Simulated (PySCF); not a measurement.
Gas-phase reaction: Si2H5 + 4 CH4 ⇌ 2 (CH3)2SiH2 + 5 H

Method: PySCF energies plus ideal-gas RRHO corrections (1 bar). † marks an energy on the PBE0/def2-TZVP geometry and frequencies; other levels use their own. CCSD(T) freezes the core. 6-31G* has spherical d functions here. Open shells (unrestricted): Si2H5 (multiplicity 2), H (multiplicity 2); the rest are closed-shell singlets. Si2H5: computed as isolated molecules; such fragments, hydroxides, amides, oligomers or adducts are transient or little studied in the gas. CCSD(T) isn't extrapolated to the basis-set limit; its ΔH°(298 K) is 968.7 kJ in def2-SVP and 980.1 kJ in def2-TZVPP. The harmonic model lacks anharmonicity and excited electronic states, which grow with temperature; levels with a mode under 35 cm⁻¹ are left out. Internal rotation in Si2H5, (CH3)2SiH2 is treated as a harmonic vibration of one conformer, which makes the entropy rough.

ΔH° and ΔS° at 298 K: BLYP/def2-TZVP† 1026 kJ, 131 J/K; CCSD(T)/def2-TZVPP† 980 kJ, 131 J/K; HF/6-31G* 797 kJ, 131 J/K; HF/def2-TZVP† 794 kJ, 131 J/K.

### Question
With the heat capacities included, give log10 K (1 bar) at 1200, 1600, 1800, 2000, 2500 K from BLYP/def2-TZVP†, CCSD(T)/def2-TZVPP†, HF/6-31G*, HF/def2-TZVP†.

### Answer
| T (K) | BLYP/def2-TZVP† | CCSD(T)/def2-TZVPP† | HF/6-31G* | HF/def2-TZVP† |
|---|---|---|---|---|
| 1200 | -35.2 | -33.2 | -25.2 | -25.1 |
| 1600 | -23.1 | -21.6 | -15.6 | -15.6 |
| 1800 | -19.1 | -17.7 | -12.4 | -12.4 |
| 2000 | -15.8 | -14.6 | -9.8 | -9.7 |
| 2500 | -9.8 | -8.8 | -4.9 | -5.0 |
